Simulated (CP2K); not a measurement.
Consider trifluoromethylcyclopropane at its PBE geometry (Å).

```xyz
12

F     1.2932   -0.0829    1.5178
C     1.3998    0.2288    0.1831
F     1.9123    1.5058    0.1016
F     2.3540   -0.6145   -0.3431
C     0.0925    0.1182   -0.5322
C    -1.1809    0.5216    0.1775
C    -0.9122   -0.9326   -0.1180
H     0.1840    0.3511   -1.5921
H    -1.0933    0.8480    1.2119
H    -1.9279    1.0492   -0.4119
H    -0.6492   -1.5749    0.7199
H    -1.4723   -1.4178   -0.9145
```

Method: CP2K XAS_TDP, all-electron GAPW, PBEh(45%), aug-cc-pVDZ, TDA, GW2X-corrected core level, no relativity.

Question: Where do the F K-edge lines lie, and how strong are they?

Leading lines: F1 690.62 eV. The leading line of an atom is its first one with 35 % of the strongest within 2.5 eV of its lowest line over the strength cut. Core ionisation energies at this level: F1 693.22 eV.

The first six lines of each atom with a strength over 0.0015:

```
            atom  energy (eV)  states  strength, one atom  above the computed threshold
F1 (bonded to C)       690.62       1              0.0323                              
                       691.83       1              0.0088                              
                       692.25       1              0.0036                              
                       692.48       1              0.0021                              
                       693.20       1              0.0041                              
                       693.32       1              0.0034                           yes
```

Lines are vertical, at one geometry, with no vibrational structure. GW2X ionisation energies and lines can be off by 1 to 2 eV either way, and a good line position may hide errors that cancel. Atoms with the same bonds but other surroundings in this conformer are left out. These values hold no scalar relativity, about 0.7 eV for F 1s. Rydberg lines, and the discretised continuum above threshold, depend on the basis and the box.

Run time: 30 s on 2 threads of Arm Neoverse V1, shared host (CP2K, core-level spectrum, PBEh(45%), all-electron, C4H5F3, 12 atoms, basis aug-cc-pVDZ).

[Banner, clock and machine lines of the logs are left out without a mark of their own.]

[Logs are printed without paths, hosts, clocks, repeated set-up lines and the standing remarks that a program may print on its own settings, such as how far it seeks lower states.]

[Hosts, paths, dates, database ids (printed as entryN), source tags and the programs' standing remarks are cut or masked in the printed files.]
